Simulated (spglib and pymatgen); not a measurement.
**HoIn₅Rh in P4/mmm**

Space group P4/mmm (No. 123); a = b = 4.630 Å, c = 7.407 Å, α = β = γ = 90.00°

```json
[
 {"atom": "Ho", "site": "1a", "symmetry": "4/mmm", "x": "0.0000", "y": "0.0000", "z": "0.0000"},
 {"atom": "In", "site": "1c", "symmetry": "4/mmm", "x": "0.5000", "y": "0.5000", "z": "0.0000"},
 {"atom": "In", "site": "4i", "symmetry": "2mm.", "x": "0.0000", "y": "0.5000", "z": "0.3002"},
 {"atom": "Rh", "site": "1b", "symmetry": "4/mmm", "x": "0.0000", "y": "0.0000", "z": "0.5000"}
]
```

### Question
Expand the sites to the full conventional cell.

### Answer
7 atoms, in fractional coordinates:

| atom | x | y | z |
|---|---|---|---|
| Ho | 0.0000 | 0.0000 | 0.0000 |
| In | 0.5000 | 0.5000 | 0.0000 |
| In | 0.0000 | 0.5000 | 0.3002 |
| In | 0.0000 | 0.5000 | 0.6998 |
| In | 0.5000 | 0.0000 | 0.3002 |
| In | 0.5000 | 0.0000 | 0.6998 |
| Rh | 0.0000 | 0.0000 | 0.5000 |

Structure: Materials Project mp-12940, relaxed with DFT. Analysis: spglib and pymatgen, 0.01 Å.
